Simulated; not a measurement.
Input (B3LYP/def2-SVP):

Input for the program:
```yaml
crystal:
  periodic: [false, false, false]
  atoms:
    - {symbol: Ho, position_ang: [0.00000000, 0.00000000, 0.00000000]}
basis:
  gaussian:
    orbitals: def2-SVP
hamiltonian:
  xc: {name: B3LYP}
magnetization: {spin_polarized: true, initial_magnetization: 3}
scf: {lower_state_search: full}
```

Output:

```
Functional definition: B3LYP
basis functions trapped inside cores are left out: 1
integrals: 0.02 GiB planned
569 factors; integrals over basis functions are off by at most 1.9e-4 eV
mean field: 0.34 GiB planned
mean field evaluation 1: about -25802.4457 eV, gradient 1.7e1 eV
mean field evaluation 2: about -25802.4448 eV, gradient 1.7e1 eV
mean field evaluation 4: about -25802.9803 eV, gradient 1.7e1 eV
mean field evaluation 8: about -25805.2343 eV, gradient 3.7e0 eV
mean field evaluation 16: about -25805.8580 eV, gradient 2.6e-1 eV
mean field evaluation 32: about -25805.8677 eV, gradient 1.8e-4 eV
mean field evaluation 64: about -25794.4541 eV, gradient 7.0e1 eV
mean field evaluation 96: about -25786.8008 eV, gradient 2.6e1 eV
mean field evaluation 128: about -25804.6734 eV, gradient 3.9e0 eV
mean field evaluation 160: about -25805.6964 eV, gradient 5.3e-3 eV
mean field evaluation 192: about -25799.2191 eV, gradient 2.3e1 eV
mean field evaluation 224: about -25800.7081 eV, gradient 8.3e-1 eV
mean field -25805.86766059 eV, -948.3481446812 hartree, gradient 2.8e-5 eV, S^2 3.752262; 13 other end points of the search recorded, 0 dependent functions left out
reference -25805.86780109 eV, -948.3481498446 hartree; 21, 18 occupied and 56, 59 virtual orbitals, 569 factors
Total energy: -25805.86780109 eV, -948.3481498446 hartree
```
